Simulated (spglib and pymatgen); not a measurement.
This cell was written in a non-standard basis with a shifted origin.

```xyz
10
Lattice="-11.5415 4.0849 0.9691 4.0408 1.3773 4.3134 -8.7585 7.2882 1.6084" Properties=species:S:1:pos:R:3 pbc="T T T"
Al   -18.8865    11.5308     3.6162
Al   -13.2120     9.5584     3.1994
Al    -9.8705     6.6699     3.1260
Al    -4.2065     4.7052     2.7166
Al   -16.8662    12.2195     5.7729
Al   -11.1917    10.2471     5.3561
Au   -11.6120     7.9382     4.3525
Ce    -6.8877     4.4978     1.0254
Ce    -8.5523     7.8700     5.7772
Cu    -5.8732     5.9190     3.8904
```

**Question.** Find the space group, the conventional cell and the occupied Wyckoff positions.

**Answer.** Tetragonal, point group 4mm, Pearson symbol tP10; the primitive cell holds 10 atoms. Sites, in one of the equivalent choices of origin:

Space group P4mm (No. 99); a = b = 4.2913 Å, c = 10.6771 Å, α = β = γ = 90.00°

```tsv
atom	site	symmetry	x	y	z
Ce	1a	4mm	0.0000	0.0000	0.9998
Ce	1b	4mm	0.5000	0.5000	0.4910
Al	2c	2mm.	0.0000	0.5000	0.2462
Al	2c	2mm.	0.0000	0.5000	0.7591
Al	1a	4mm	0.0000	0.0000	0.3974
Al	1b	4mm	0.5000	0.5000	0.9116
Cu	1b	4mm	0.5000	0.5000	0.1339
Au	1a	4mm	0.0000	0.0000	0.6296
```

Coordinates from mp-1226991 of the Materials Project (computed, not measured). Worked out with spglib and pymatgen to 0.01 Å.
